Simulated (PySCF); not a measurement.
Gas-phase reaction: 2 SiH₄ + 4 C₃H₅ (allyl) ⇌ 2 CH₃SiH + 5 C₂H₄

Method: PySCF energies (xtb for GFN2) plus ideal-gas RRHO corrections (1 bar). † marks an energy on the PBE0/def2-TZVP geometry and frequencies; other levels use their own. MP2 freezes the core. 6-31G* has spherical d functions here. Open shells (unrestricted): C₃H₅ (allyl) (multiplicity 2); the rest are closed-shell singlets. GFN2 has no spin-polarisation term. B3LYP is the form with VWN-RPA correlation. CH₃SiH: computed as isolated molecules; such fragments, hydroxides, amides, oligomers or adducts are transient or little studied in the gas. MP2 isn't extrapolated to the basis-set limit. Warning, spin contamination: C₃H₅ (allyl) (MP2/def2-TZVPP†).

```csv
level,"ΔH°(298 K), kJ"
B3LYP/6-31G*,8
BLYP/def2-TZVP†,[?]
GFN2-xTB,11
M06-2X/def2-TZVP†,-67
MP2/def2-TZVPP†,-137
PBE/def2-SVP,[?]
PBE0/def2-SVP†,51
PBE0/def2-TZVP,[?]
r2SCAN/def2-TZVP†,[?]
ωB97M-V/def2-TZVP†,-52
```

Problem. Fill in the missing entries.

Solution. 
- BLYP/def2-TZVP†, ΔH°(298 K), kJ: -25
- PBE/def2-SVP, ΔH°(298 K), kJ: 24
- PBE0/def2-TZVP, ΔH°(298 K), kJ: 27
- r2SCAN/def2-TZVP†, ΔH°(298 K), kJ: 94
